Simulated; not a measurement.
ZnS: one structure

```
ZnS
1.0
    3.55020     0.00000     0.00000
   -1.77510     3.07456     0.00000
    0.00000     0.00000     3.18336
Zn S
1 1
Direct
  0.00000   0.00000   0.00000
  0.66667   0.33333   0.50000
```

Give the reciprocal lattice vectors (with 2π) and the volume of the Brillouin zone.

rows in 1/Å:
```
1.7698  1.0218  0.0000
0.0000  2.0436  0.0000
0.0000  0.0000  1.9738
```

Zone volume 7.139 Å⁻³.

How many irreducible k-points remain of a Γ-centred 7×7×7 mesh, with time reversal?

32 of 343.

The structure was relaxed: PBE, not spin-polarised, no dispersion term. The cell is a decorated prototype, which may or may not be a known phase. By spglib and pymatgen, symprec 0.01 Å.
